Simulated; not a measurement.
## Is RhAu in the L11 ordering a stable metal?

Question: is the lattice of RhAu in the L11 ordering stable, and if so, what are its coupling constant and resistivity?

Method: DFT LDA, scalar-relativistic, plane waves, PAW.

The structure was built from a prototype and need not be the compound's stable phase.

## (1) Set-up

Symmetry: R-3m, No. 166, trigonal system. The conventional cell has a = 2.790 Å, b = 2.790 Å, c = 13.666 Å, α = 90.00°, β = 90.00°, γ = 120.00°. Nearest to Au lie 6 Rh at 2.79 Å and 6 Au at 2.79 Å. Rh has 6 Au at 2.79 Å and 6 Rh at 2.79 Å nearest. Farther neighbours are not listed.

## (2) Relaxing cell and atoms

Lattice constant and positions set the bands and the force constants, so the cell is relaxed first.

File input.yaml:

```yaml
crystal:
  lattice:
    - [3.94497, 1.97248, 1.97248]
    - [1.97248, 3.94497, 1.97248]
    - [1.97248, 1.97248, 3.94497]
  atoms:
    - { symbol: Au, position: [0.0, 0.0, 0.0] }
    - { symbol: Rh, position: [0.5, 0.5, 0.5] }
kpoints:
  mp_grid: { grid: [12, 12, 12] }
hamiltonian:
  xc: lda
scf:
  occupations: { method: gaussian, width: 0.1 }
output:
  forces: true
  stress: true
  eigenvalues: true
  write_density: true
  write_potential: true
  elf: true
  volumetric_format: npy
relax:
  adjacent_minimum: "off"
  f_tol: 0.005
  max_steps: 80
  cell: { stress_tol: 0.05 }
```

Launch:

```bash
$ dft run input.yaml --threads 4 --pin off --max-ram 8192MiB --backend cpu --events-out ev --progress --plain --runs-dir out
```

Numbers of over 12 decimals in the logs are rounded to 6 here.

Output:

```text
basis.fft_grid_basis auto: the FFT boxes are laid along the combinations [[1, -1, 0], [0, 1, 0], [0, -1, 1]] of the cell's own vectors, 2.790, 4.832 and 2.790 Å long. The dense box has 20×36×20 points. Along the cell's own vectors, as sized, it would have 36×36×36, 3.24 times as many. Of the 12 symmetry operations that the crystal satisfies within crystal.symmetry.tolerance (time reversal apart; of a slab, those that [...]
Engine: dft, aarch64-unknown-linux-gnu
Pseudopotentials: kind: paw
Pseudopotential: Au, paw, valence charge 19, recommended cutoff 420 eV (normal), Au.paw
Pseudopotential: Rh, paw, valence charge 17, recommended cutoff 420 eV (normal), Rh.paw
Functional definition: SPW92
  exchange = slater_x
  correlation = pw_c
Crystal: 2 atoms, lattice volume = 30.697 Å³
Basis set: ecut = 420 eV, 609 PW (Γ), FFT grids on a1−a2, a2, −a2+a3
Bands: 22, of which v1, the nominal top of the filled ones, is band 18 counted from 1 (17 counted from 0)
Symmetry: 12 space group operations
Space group: R-3m (ITA 166), of the structure as read, at distance tolerance 3.1e-5 Å
k-points: 189 of 1728
Non-local potential: Au, projectors of the file, l = 0: 3, l = 1: 2, l = 2: 2, l = 3: 1
Non-local potential: Rh, projectors of the file, l = 0: 3, l = 1: 2, l = 2: 2, l = 3: 1
PAW form: soft (Blöchl's): semilocal exchange-correlation on the pseudo side does not see the compensation charge
PAW frozen core: Au, regenerated for the run's functional, and the local potential with it (the file was generated under x = pbe(κ = 0.804, μ = 0.219515), c = pbe(β = 0.066725))
PAW frozen core: Rh, regenerated for the run's functional, and the local potential with it (the file was generated under x = pbe(κ = 0.804, μ = 0.219515), c = pbe(β = 0.066725))
PAW one-centre angular grid: Au, 590 points (default); XC on 64 Gauss nodes
PAW one-centre angular grid: Rh, 590 points (default); XC on 64 Gauss nodes
Initial density: superposition of atomic densities (neutral atoms: chi_scale 0, normalization atom), corrected by the library's trained network
Initial wavefunctions: pseudopotential atomic-orbital guess
Functional: x = slater, c = lda
SCF iter   1: F=—  HF=-19143.173434 eV  |F-HF|=—  |Δ(HF+E_count)|=         —  Δρ=1.16e-2  dr2=3.66e-2  ethr=1.77e-3  ⟨swp⟩=4.8  Hψ=15680  notcnv=0
preconditioner: auto → Kerker (q_TF=auto, 2.802 Å⁻¹)  [metal: Δε(μ)=0.015 eV  Ē_g=9.383 eV  σ=0.100 eV  W_gap=0.09  n_scr=16 (ndim 8)  ℏωp=30.0 eV  f_vac=0.000  D(μ)=3.34/eV (n_scr^D=36)]
SCF iter   2: F=—  HF=-19143.168963 eV  |F-HF|=—  |Δ(HF+E_count)|=   4.47e-3  Δρ=5.61e-3  dr2=9.97e-3  ethr=1.02e-4  ⟨swp⟩=1.0  Hψ=5671  notcnv=0
SCF iter   3: F=—  HF=-19143.166783 eV  |F-HF|=—  |Δ(HF+E_count)|=   2.18e-3  Δρ=8.29e-4  dr2=5.46e-4  ethr=2.77e-5  ⟨swp⟩=2.1  Hψ=5759  notcnv=0
SCF iter   4: F=—  HF=-19143.166659 eV  |F-HF|=—  |Δ(HF+E_count)|=   1.23e-4  Δρ=2.78e-4  dr2=4.61e-5  ethr=1.52e-6  ⟨swp⟩=1.2  Hψ=4593  notcnv=0
SCF iter   5: F=—  HF=-19143.166646 eV  |F-HF|=—  |Δ(HF+E_count)|=   1.36e-5  Δρ=1.26e-4  dr2=2.17e-6  ethr=1.28e-7  ⟨swp⟩=2.4  Hψ=7156  notcnv=0
SCF iter   6: F=-19143.166646 eV  HF=-19143.166646 eV  |F-HF|=2.69e-8  |Δ(HF+E_count)|=   2.95e-7  Δρ=2.14e-5  dr2=6.47e-8  ethr=2.78e-10  ⟨swp⟩=7.4  Hψ=26228  notcnv=0
SCF 1 converged in 6 iterations: F = -19143.166646 eV  dr2 = 6.47e-8
  greatest PAW one-centre occupation: 1.003 electrons in one spin orbital (limit 2), on the Au atom at site 0 (counted from 0), in its partial waves of l = 0
relax step   1: F+E_penalty+E_count = -19143.16664557 eV  Δ(F+E_penalty+E_count) = +0.000e0 eV  max|allowed force component| = 9.256e-29 eV/Å  Δτ_max = 0.0000 Å  P = -7.170 GPa  Ω = 30.697 Å³  (6 SCF iters, dr2 threshold 1.00e-7 eV, accepted)
Crystal: 2 atoms, lattice volume = 28.312 Å³
Basis set: ecut = 420 eV, 555 PW (Γ), FFT grids on a1−a2, a2, −a2+a3
Initial density: handed on by an earlier stage of this run
Initial wavefunctions: those handed on with the density
iter 1 solved again at ethr=4.52e-4 eV; its pass at ethr=3.10e-3 eV (dr2=1.63e-1 eV) is discarded
SCF iter   1: F=—  HF=-19143.156331 eV  |F-HF|=—  |Δ(HF+E_count)|=         —  Δρ=1.60e-2  dr2=1.63e-1  ethr=4.52e-4  ⟨swp⟩=1.0  Hψ=21539  notcnv=0
preconditioner: auto → Kerker (q_TF=auto, 2.840 Å⁻¹)  [metal: Δε(μ)=0.008 eV  Ē_g=10.105 eV  σ=0.100 eV  W_gap=0.04  n_scr=14 (ndim 8)  ℏωp=31.2 eV  f_vac=0.000  D(μ)=3.14/eV (n_scr^D=36)]
SCF iter   2: F=—  HF=-19143.141763 eV  |F-HF|=—  |Δ(HF+E_count)|=   1.46e-2  Δρ=8.09e-3  dr2=5.30e-2  ethr=4.52e-4  ⟨swp⟩=1.0  Hψ=4158  notcnv=0
SCF iter   3: F=—  HF=-19143.133988 eV  |F-HF|=—  |Δ(HF+E_count)|=   7.78e-3  Δρ=1.99e-3  dr2=3.25e-3  ethr=1.47e-4  ⟨swp⟩=1.0  Hψ=4158  notcnv=0
SCF iter   4: F=—  HF=-19143.133301 eV  |F-HF|=—  |Δ(HF+E_count)|=   6.87e-4  Δρ=5.53e-4  dr2=8.29e-5  ethr=9.03e-6  ⟨swp⟩=1.3  Hψ=5178  notcnv=0
SCF iter   5: F=—  HF=-19143.133281 eV  |F-HF|=—  |Δ(HF+E_count)|=   1.99e-5  Δρ=2.44e-4  dr2=7.44e-6  ethr=2.30e-7  ⟨swp⟩=2.4  Hψ=7218  notcnv=0
SCF iter   6: F=—  HF=-19143.133280 eV  |F-HF|=—  |Δ(HF+E_count)|=   8.24e-7  Δρ=6.21e-5  dr2=3.53e-7  ethr=2.07e-8  ⟨swp⟩=1.1  Hψ=4190  notcnv=0
SCF iter   7: F=-19143.133280 eV  HF=-19143.133280 eV  |F-HF|=9.78e-9  |Δ(HF+E_count)|=   3.43e-8  Δρ=1.73e-5  dr2=2.39e-8  ethr=5.56e-10  ⟨swp⟩=9.0  Hψ=27133  notcnv=0
SCF 2 converged in 7 iterations: F = -19143.133280 eV  dr2 = 2.39e-8
relax step   2: F+E_penalty+E_count = -19143.13328006 eV  Δ(F+E_penalty+E_count) = +3.337e-2 eV  max|allowed force component| = 8.330e-28 eV/Å  Δτ_max = 0.0000 Å  P = +13.819 GPa  Ω = 28.312 Å³  energy of the carried Pulay correction = +9.545e-4 eV  (7 SCF iters, dr2 threshold 2.00e-7 eV, rejected (line search))
Crystal: 2 atoms, lattice volume = 29.831 Å³
Basis set: ecut = 420 eV, 561 PW (Γ), FFT grids on a1−a2, a2, −a2+a3
iter 1 solved again at ethr=1.79e-4 eV; its pass at ethr=3.10e-3 eV (dr2=6.43e-2 eV) is discarded
SCF iter   1: F=—  HF=-19143.200652 eV  |F-HF|=—  |Δ(HF+E_count)|=         —  Δρ=9.80e-3  dr2=6.44e-2  ethr=1.79e-4  ⟨swp⟩=1.0  Hψ=22878  notcnv=0
preconditioner: auto → Kerker (q_TF=auto, 2.815 Å⁻¹)  [metal: Δε(μ)=0.010 eV  Ē_g=9.689 eV  σ=0.100 eV  W_gap=0.06  n_scr=16 (ndim 8)  ℏωp=30.4 eV  f_vac=0.000  D(μ)=3.06/eV (n_scr^D=36)]
SCF iter   2: F=—  HF=-19143.194238 eV  |F-HF|=—  |Δ(HF+E_count)|=   6.41e-3  Δρ=4.82e-3  dr2=2.11e-2  ethr=1.79e-4  ⟨swp⟩=1.0  Hψ=4158  notcnv=0
SCF iter   3: F=—  HF=-19143.190822 eV  |F-HF|=—  |Δ(HF+E_count)|=   3.42e-3  Δρ=1.23e-3  dr2=1.41e-3  ethr=5.87e-5  ⟨swp⟩=1.0  Hψ=4159  notcnv=0
SCF iter   4: F=—  HF=-19143.190496 eV  |F-HF|=—  |Δ(HF+E_count)|=   3.26e-4  Δρ=3.39e-4  dr2=5.91e-5  ethr=3.90e-6  ⟨swp⟩=1.3  Hψ=4907  notcnv=0
SCF iter   5: F=—  HF=-19143.190477 eV  |F-HF|=—  |Δ(HF+E_count)|=   1.89e-5  Δρ=1.15e-4  dr2=1.38e-6  ethr=1.64e-7  ⟨swp⟩=2.4  Hψ=6609  notcnv=0
SCF iter   6: F=—  HF=-19143.190476 eV  |F-HF|=—  |Δ(HF+E_count)|=   1.22e-6  Δρ=5.81e-5  dr2=2.73e-7  ethr=3.83e-9  ⟨swp⟩=2.6  Hψ=7205  notcnv=0
SCF iter   7: F=—  HF=-19143.190476 eV  |F-HF|=—  |Δ(HF+E_count)|=   4.81e-8  Δρ=7.72e-6  dr2=6.75e-9  ethr=7.57e-10  ⟨swp⟩=2.0  Hψ=6831  notcnv=0
SCF iter   8: F=—  HF=-19143.190476 eV  |F-HF|=—  |Δ(HF+E_count)|=  5.89e-10  Δρ=1.46e-6  dr2=5.50e-10  ethr=1.87e-11  ⟨swp⟩=2.1  Hψ=7069  notcnv=0
SCF iter   9: F=-19143.190476 eV  HF=-19143.190476 eV  |F-HF|=1.82e-11  |Δ(HF+E_count)|=  6.91e-11  Δρ=2.38e-7  dr2=1.87e-11  ethr=1.00e-12  ⟨swp⟩=4.2  Hψ=20638  notcnv=0
SCF 3 converged in 9 iterations: F = -19143.190476 eV  dr2 = 1.87e-11
relax step   3: F+E_penalty+E_count = -19143.19047604 eV  Δ(F+E_penalty+E_count) = -2.383e-2 eV  max|allowed force component| = 6.763e-28 eV/Å  Δτ_max = 0.0000 Å  P = -0.776 GPa  Ω = 29.831 Å³  energy of the carried Pulay correction = +3.383e-4 eV  (9 SCF iters, accepted)
[...]
relax step   4: F+E_penalty+E_count = -19143.19098304 eV  Δ(F+E_penalty+E_count) = -5.070e-4 eV  max|allowed force component| = 2.693e-28 eV/Å  Δτ_max = 0.0000 Å  P = +0.151 GPa  Ω = 29.718 Å³  energy of the carried Pulay correction = +3.834e-4 eV  (6 SCF iters, dr2 threshold 2.00e-7 eV, accepted)
[...]
relax step   5: F+E_penalty+E_count = -19143.19101981 eV  Δ(F+E_penalty+E_count) = -3.677e-5 eV  max|allowed force component| = 1.346e-28 eV/Å  Δτ_max = 0.0000 Å  P = +0.007 GPa  Ω = 29.735 Å³  energy of the carried Pulay correction = +3.767e-4 eV  (6 SCF iters, dr2 threshold 1.75e-7 eV, accepted)
Initial wavefunctions: pseudopotential atomic-orbital guess (no wavefunctions were taken with the density)
iter 1 solved again at ethr=1.27e-8 eV; its pass at ethr=3.10e-3 eV (dr2=4.59e-6 eV) is discarded
SCF iter   1: F=—  HF=-19143.190665 eV  |F-HF|=—  |Δ(HF+E_count)|=         —  Δρ=6.94e-5  dr2=1.58e-7  ethr=1.27e-8  ⟨swp⟩=3.1  Hψ=28437  notcnv=0
preconditioner: auto → Kerker (q_TF=auto, 2.817 Å⁻¹)  [metal: Δε(μ)=0.003 eV  Ē_g=9.693 eV  σ=0.100 eV  W_gap=0.01  n_scr=16 (ndim 8)  ℏωp=30.5 eV  f_vac=0.000  D(μ)=3.17/eV (n_scr^D=36)]
SCF iter   2: F=—  HF=-19143.190664 eV  |F-HF|=—  |Δ(HF+E_count)|=   9.73e-7  Δρ=3.54e-5  dr2=4.18e-8  ethr=4.38e-10  ⟨swp⟩=2.1  Hψ=7259  notcnv=0
SCF iter   3: F=—  HF=-19143.190664 eV  |F-HF|=—  |Δ(HF+E_count)|=   8.15e-9  Δρ=3.58e-6  dr2=6.76e-10  ethr=1.16e-10  ⟨swp⟩=2.1  Hψ=4779  notcnv=0
iter 4 did not close the SCF: its close was put off for the readings that it lacked (scf_convergence_deferred on its scf_iter line)
SCF iter   4: F=-19143.190664 eV  HF=-19143.190664 eV  |F-HF|=1.46e-11  |Δ(HF+E_count)|=  5.82e-11  Δρ=3.84e-7  dr2=1.36e-11  ethr=1.88e-12  ⟨swp⟩=1.0  Hψ=4167  notcnv=0
iter 5 did not close the SCF: its close was put off for the readings that it lacked (scf_convergence_deferred on its scf_iter line)
SCF iter   5: F=-19143.190664 eV  HF=-19143.190664 eV  |F-HF|=3.64e-12  |Δ(HF+E_count)|=    0.00e0  Δρ=7.53e-8  dr2=1.91e-12  ethr=1.00e-12  ⟨swp⟩=1.0  Hψ=4158  notcnv=0
iter 6 did not close the SCF: its close was put off for the readings that it lacked (scf_convergence_deferred on its scf_iter line)
SCF iter   6: F=-19143.190664 eV  HF=-19143.190664 eV  |F-HF|=3.64e-12  |Δ(HF+E_count)|=  3.64e-12  Δρ=2.31e-8  dr2=2.78e-13  ethr=1.00e-12  ⟨swp⟩=1.0  Hψ=4158  notcnv=0
iter 7 did not close the SCF: its close was put off for the readings that it lacked (scf_convergence_deferred on its scf_iter line)
SCF iter   7: F=-19143.190664 eV  HF=-19143.190664 eV  |F-HF|=0.00e0  |Δ(HF+E_count)|=  3.64e-12  Δρ=6.95e-9  dr2=4.40e-14  ethr=1.00e-12  ⟨swp⟩=1.0  Hψ=4158  notcnv=0
SCF iter   8: F=-19143.190664 eV  HF=-19143.190664 eV  |F-HF|=0.00e0  |Δ(HF+E_count)|=    0.00e0  Δρ=2.27e-9  dr2=1.32e-15  ethr=1.00e-12  ⟨swp⟩=2.1  Hψ=12418  notcnv=0
SCF 6 converged in 8 iterations: F = -19143.190664 eV  dr2 = 1.32e-15
relax step   6: F+E_penalty+E_count = -19143.19066402 eV  Δ(F+E_penalty+E_count) = +3.558e-4 eV  max|allowed force component| = 1.515e-28 eV/Å  Δτ_max = 0.0000 Å  P = +0.006 GPa  Ω = 29.735 Å³  stress off target by 1.35e-2 GPa  SCF on the basis re-selected at this cell (its energy is not comparable with the rows above)  (8 SCF iters)
basis re-selected at this cell: Δ(F+E_penalty+E_count) = +3.558e-4 eV, ΔP = -0.001 GPa vs the last step (what re-selecting the basis moved, of the pressure what is left beyond the Pulay correction that the steps carried, after the strain that the cell walked since its last selection, with what the two solves' SCF thresholds leave and, on support functions, any second-order correction that the steps lacked; it is no measure of the basis error at this ecutwfc). The dense FFT grid was sized anew with the basis: this SCF ran on 20×32×20 points, the steps before it on 20×36×20, so part of this shift can come from that change (see relax.cell in the input reference). [rest of the remark cut]
SCF converged after 8 iterations
Free energy (F): -19143.190664 eV
Harris-Foulkes:  -19143.190664 eV  (|F-HF|=0.00e0)
Internal energy: -19143.174838 eV  (E = F + TS)
E sigma→0 (E₀):  -19143.182751 eV
Entropy (-TS):   -0.015826 eV (-7.913 meV/atom)
Fermi energy:    21.768458 eV
--- Per-component energies (eV) ---
  E_band       = -274.555754
  E_kinetic    = 1180.139130
  E_local      = -3187.674495  (includes V_loc(G=0)·N_el)
  E_nonlocal   = 442.217104
  E_hartree    = 1243.099094
  E_xc         = -448.130084
  E_vxc        = -554.225895  (∫ρ·V_xc dr)
  E_paw        = -12887.361359  (= ΣΔE_a)
  E_vpaw       = -641.211836  (= ΣTr[D̂ρ^β])
  E_aug_tail   = 0.002051  (compensation charges beyond the density's cutoff)
  E_ewald      = -5486.611479
  E_core_change = 1.145200  (= ΣΔE_core)
  E_smearing   = -0.015826  (= −TS)
  E_closure    = 0.000000  (closes the sum)
  Σ components = -19143.190664   (vs F -19143.190664, Δ=0.00e0)
--- Forces (eV/Å), atoms counted from 1 ---
  atom   1  Au    -0.00000000     0.00000000     0.00000000
  atom   2  Rh    -0.00000000     0.00000000    -0.00000000
  max |Σ_I F_I| component: 7.74e-28 eV/Å
--- Stress (GPa, compression-positive) ---
        0.006046      -0.007409      -0.007409
       -0.007409       0.006046      -0.007409
       -0.007409      -0.007409       0.006046
  P = ⅓ Tr σ = 0.0060 GPa (0.060 kbar)
--- Band table (eV; the first three rows and the last of 189) ---
  k-point 0: bands = [... 14 lower, 18.4393, 20.1977, 20.1977, 21.7558, 21.9427, 21.9427, 28.3000, 36.4220]
  k-point 1: bands = [... 14 lower, 18.5420, 20.0051, 20.3001, 20.6933, 21.8688, 23.3416, 28.3079, 36.7225]
  k-point 2: bands = [... 14 lower, 18.7307, 19.5272, 20.0574, 20.6228, 21.6678, 24.8874, 28.5007, 36.4824]
  k-point 188: bands = [... 14 lower, 18.8370, 18.8370, 19.5768, 19.5768, 21.2692, 21.2692, 35.5873, 35.6201]
--- Relaxed structure (5 steps of the walk, 4 accepted, 1 SCFs on fresh bases) ---
  F+E_penalty+E_count = -19143.19066402 eV   max|allowed force component| = 1.515e-28 eV/Å   (the final SCF, on the basis selected at the relaxed cell)
  cell:  # Å, volume = 29.7351 Å³
    - [3.887760, 1.928268, 1.928268]
    - [1.928268, 3.887760, 1.928268]
    - [1.928268, 1.928268, 3.887760]
  atoms:
    - { symbol: Au, position: [0, 0, 0] }
    - { symbol: Rh, position: [0.500000, 0.500000, 0.500000] }
```

Wall time 12 s (4 threads of Arm Neoverse V2, shared host); peak memory 0.42 GiB.

Relaxation path:

```
step  energy less that of the first step (eV)  largest force component (eV/Å)  pressure (GPa)  volume (Å³)
   1                                   0.0000                          0.0000           -7.17        30.70
   2                                   0.0334                          0.0000           13.82        28.31
   3                                  -0.0238                          0.0000           -0.78        29.83
   4                                  -0.0243                          0.0000            0.15        29.72
   5                                  -0.0244                          0.0000            0.01        29.74
  6*                                  -0.0240                          0.0000            0.01        29.74
```

Relaxation steps marked * repeat the geometry before them on a plane-wave basis chosen anew for their cell, so energy and pressure can jump there. Relaxation step 2 was tried and not accepted.

The run keeps the 12 symmetry operations that it works with, so distortions that break them were not tested.

```
conventional cell, symmetrised  before   after  change
                         a (Å)   2.790   2.771  -0.7 %
                         b (Å)   2.790   2.771  -0.7 %
                         c (Å)  13.666  13.414  -1.8 %
              volume (Å³/atom)   15.35   14.87  -3.1 %
```

The relaxed structure:

```
Au Rh
1.0
     3.88776    1.92827    1.92827
     1.92827    3.88776    1.92827
     1.92827    1.92827    3.88776
Au Rh
1 1
Direct
  0.00000 0.00000 0.00000
  0.50000 0.50000 0.50000
```

This step gave:

- pressure: 0.006046 GPa
- volume per atom: 14.87 Å³
- metallic on mesh: yes
- gap on the k-mesh: 0 eV

Valence density in the ac plane of the conventional cell at fractional y = 0.000, with atoms of Au and Rh within 0.2 Å of it. It is the smooth field of the valence electrons, not physical close to the nuclei.

Ten steps, logarithmic in the rise over the least value, from '_' (0 e/Å³) to '@' (12 e/Å³), each cell a mean:
```
@@@@%%##++--::..::--++##%%@@
++++==--::..........::--==++
........::::::::::::::......
......::--==++++++==--::....
__....::--========--::::..__
______....::::::::::..______
______..::::------::::..____
....::::--==++++++==--::....
......::--==++++++==--::....
..........::::::::::........
****++==::::......::--==++**
@@@@%%##++--::..::--++##@@@@
@@@@%%**==--::..::--++##%%@@
++====--::..........::--==++
........::::------::::......
....::::====++++++==--::....
__....::--==++++++==--::....
______....::::::::::....____
______..::::::--::::....____
......::--==++++++==--::....
......::--========----::....
::::::......::::::......::::
##****==--::......::--++****
@@@@%%##++--::::::==**%%@@@@
```
Columns run along a (2.8 Å), rows up along c (13.4 Å), edges of the conventional cell, whose origin can differ from the input's. Atoms in or near the plane, at fractional coordinates: Au at (0.00, 0.00), Rh at (0.00, 0.50).

ELF in the ac plane of the conventional cell at fractional y = 0.000, with atoms of Au and Rh within 0.2 Å of it. It is the smooth field of the valence electrons, not physical close to the nuclei.

Ten even steps from '_' (0.15) to '@' (0.75), each cell a mean:
```
%%##**++--::......::==++**##
------::......__....::::----
............................
..........--====--::........
..........::------::........
________..............______
______....::::::::::....____
____..::----======--::....__
........::--====----::......
............................
++====::............::--==++
@@@@@@##==::......::==##@@@@
@@@@%%**--..........==**%%@@
----::................::::--
..........::::::::::........
........::--======--::......
____....::----------::....__
________......::......______
________..............______
........::----==--::........
..........::------::........
::..........................
++====--::..........::--==++
@@%%##**==::......--==**##%%
```
Columns run along a (2.8 Å), rows up along c (13.4 Å), edges of the conventional cell, whose origin can differ from the input's. Atoms in or near the plane, at fractional coordinates: Au at (0.00, 0.00), Rh at (0.00, 0.50).

Electrostatic potential energy in the ac plane of the conventional cell at fractional y = 0.000, with atoms of Au and Rh within 0.2 Å of it. With pseudopotentials it is smooth inside the atoms' cores, unlike the true potential.

Values in eV, 24 rows by 14 columns, each cell a mean:
```
-28 -28 -25 -15   1  14  20  22  20  13  -3 -19 -26 -28
  1   3   8  14  19  22  23  23  23  21  18  13   7   3
 23  23  23  22  21  19  18  17  18  19  21  22  23  23
 24  23  22  19  13   5  -2  -5  -1   6  15  20  22  23
 24  24  22  20  15   9   4   1   4  10  17  21  23  24
 25  25  24  23  22  21  20  19  20  21  22  24  25  25
 25  24  24  22  20  18  15  15  16  18  21  23  24  24
 23  23  21  18  11   3  -3  -5  -2   4  13  19  21  23
 23  23  21  19  13   7   2   0   2   8  15  20  22  23
 21  21  21  22  21  21  20  20  20  21  21  22  21  21
-16 -13  -5   7  17  21  23  23  23  20  15   4  -6 -14
-41 -41 -40 -29  -3  14  20  22  20  12  -9 -33 -40 -41
-39 -39 -35 -20   3  16  21  22  21  14  -3 -25 -36 -39
  1   3   9  15  20  22  23  23  23  22  19  14   8   3
 23  23  22  21  20  18  16  16  17  18  20  22  22  23
 23  23  21  17  11   3  -3  -6  -2   4  13  19  21  23
 24  23  22  19  13   7   2   0   3   8  15  20  22  23
 25  25  24  23  22  20  19  19  19  21  22  24  24  25
 25  25  24  23  21  19  17  16  17  19  21  23  24  25
 24  23  22  19  13   5  -2  -4  -1   7  15  20  22  24
 24  23  22  20  15   9   4   1   4  10  17  20  22  24
 21  21  21  22  22  21  21  21  21  21  22  22  21  21
-12  -9  -3   6  15  20  22  23  22  20  13   4  -5 -10
-29 -29 -28 -21  -4  12  19  21  19  10  -9 -24 -29 -29
```
Columns run along a (2.8 Å; values clipped at the 3rd and 97th percentile), rows up along c (13.4 Å), edges of the conventional cell, whose origin can differ from the input's. Atoms in or near the plane, at fractional coordinates: Au at (0.00, 0.00), Rh at (0.00, 0.50).

The largest force is now zero by symmetry and the largest stress component 0.0074 GPa.

(Part 1 of 3 ends here.)

[Logs are printed without paths, hosts, clocks, repeated set-up lines and the standing remarks that a program may print on its own settings, such as how far it seeks lower states.]

[Hosts, paths, dates, database ids (printed as entryN), source tags and the programs' standing remarks are cut or masked in the printed files.]
